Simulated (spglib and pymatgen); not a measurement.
TmCuAs₂ in P4/nmm

Space group P4/nmm, origin choice 1 (No. 129); a = 3.843 Å, b = 3.843 Å, c = 9.804 Å, α = 90.00°, β = 90.00°, γ = 90.00°

| atom | site | symmetry | x | y | z |
|---|---|---|---|---|---|
| Tm | 2c | 4mm | 0.5000 | 0.0000 | 0.2361 |
| Cu | 2b | -4m2 | 0.5000 | 0.5000 | 0.5000 |
| As | 2a | -4m2 | 0.0000 | 0.0000 | 0.0000 |
| As | 2c | 4mm | 0.0000 | 0.5000 | 0.3384 |

The cell is strained by -2 % along [100]; perpendicular directions and fractional coordinates are kept.

Task: Which space group has the crystal after this change?

Result: Orthorhombic, point group mmm (order 8, from 16), Pearson symbol oP8. (No energy is implied.) Sites in one of the equivalent settings:

Space group Pmmn, origin choice 1 (No. 59); a = 3.766 Å, b = 3.843 Å, c = 9.804 Å, α = β = γ = 90.00°

```tsv
atom	site	symmetry	x	y	z
Tm	2b	mm2	0.5000	0.0000	0.2361
Cu	2a	mm2	0.5000	0.5000	0.5000
As	2a	mm2	0.0000	0.0000	0.0000
As	2b	mm2	0.0000	0.5000	0.3384
```

The structure is the DFT-relaxed one (GGA, GGA+U or r2SCAN) of Materials Project entry mp-10994. Analysis: spglib and pymatgen, 0.01 Å.
